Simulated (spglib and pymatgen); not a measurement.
## BaTb$_{2}$Mn$_{2}$O$_{7}$: a form to analyse

```cif
data_Ba4Mn8O28Tb8
_chemical_formula_sum 'Ba4 Tb8 Mn8 O28'
_space_group_name_H-M_alt 'C2/m'
_space_group_IT_number 12
_space_group_name_Hall '-C 2y'
_cell_length_a 5.66921
_cell_length_b 19.92264
_cell_length_c 5.60332
_cell_angle_alpha 90.000
_cell_angle_beta 90.006
_cell_angle_gamma 90.000
loop_
_space_group_symop_operation_xyz
  'x, y, z'
  '-x, -y, -z'
  '-x, y, -z'
  'x, -y, z'
  'x+1/2, y+1/2, z'
  '-x+1/2, -y+1/2, -z'
  '-x+1/2, y+1/2, -z'
  'x+1/2, -y+1/2, z'
loop_
_atom_site_label
_atom_site_type_symbol
_atom_site_symmetry_multiplicity
_atom_site_Wyckoff_symbol
_atom_site_fract_x
_atom_site_fract_y
_atom_site_fract_z
_atom_site_occupancy
Ba1 Ba 4 i 0.24130 0.50000 0.25410 1
Tb1 Tb 8 j 0.22270 0.31680 0.27310 1
Mn1 Mn 8 j 0.24510 0.10410 0.24470 1
O1 O 4 h 0.50000 0.38180 0.50000 1
O2 O 4 h 0.50000 0.10000 0.50000 1
O3 O 8 j 0.32500 0.21050 0.28350 1
O4 O 4 g 0.00000 0.12760 0.00000 1
O5 O 4 i 0.22000 0.00000 0.23560 1
O6 O 4 g 0.00000 0.39150 0.00000 1
```

**Question.** Compute the powder pattern for neutron radiation (λ = 1.5401 Å).

**Answer.** Simulated powder pattern, neutron, λ = 1.5401 Å (kinematic, ideal powder, no thermal factors, coherent scattering alone; the 30 strongest lines at most, above 1 %, up to 2θ = 90°):

| 2θ (°) | d (Å) | I/Imax (%) | hkl |
|---|---|---|---|
| 8.87 | 9.961 | 26 | (020) |
| 22.73 | 3.908 | 20 | (111)+(-1 1 1) |
| 26.05 | 3.417 | 22 | (131)+(-1 3 1) |
| 26.82 | 3.320 | 16 | (060) |
| 35.25 | 2.544 | 14 | (170) |
| 36.43 | 2.464 | 91 | (240) |
| 36.76 | 2.442 | 100 | (042) |
| 41.86 | 2.156 | 54 | (260) |
| 42.15 | 2.141 | 54 | (062) |
| 45.47 | 1.993 | 97 | (-2 0 2)+(202) |
| 48.61 | 1.871 | 23 | (280) |
| 48.88 | 1.861 | 26 | (082) |
| 50.13 | 1.818 | 13 | (330) |
| 53.58 | 1.709 | 16 | (262)+(-2 6 2) |
| 55.68 | 1.649 | 26 | (-1 11 1)+(1 11 1) |
| 66.26 | 1.409 | 30 | (-2 10 2)+(2 10 2) |
| 66.69 | 1.401 | 22 | (004) |
| 68.26 | 1.372 | 20 | (372)+(-3 7 2) |
| 74.74 | 1.269 | 13 | (0 14 2) |
| 74.83 | 1.267 | 15 | (1 11 3)+(-1 11 3) |
| 77.83 | 1.226 | 23 | (-4 4 2) |
| 77.84 | 1.226 | 16 | (442) |
| 78.45 | 1.218 | 32 | (-2 4 4) |
| 78.45 | 1.218 | 19 | (244) |
| 81.31 | 1.182 | 15 | (-4 6 2) |
| 81.32 | 1.182 | 19 | (462) |
| 81.92 | 1.175 | 15 | (-2 6 4) |
| 81.93 | 1.175 | 20 | (264) |
| 84.44 | 1.146 | 12 | (0 10 4) |
| 86.46 | 1.124 | 14 | (-1 17 1)+(1 17 1) |

Structure: Materials Project mp-554136, relaxed with DFT. Analysis: spglib and pymatgen, 0.01 Å.
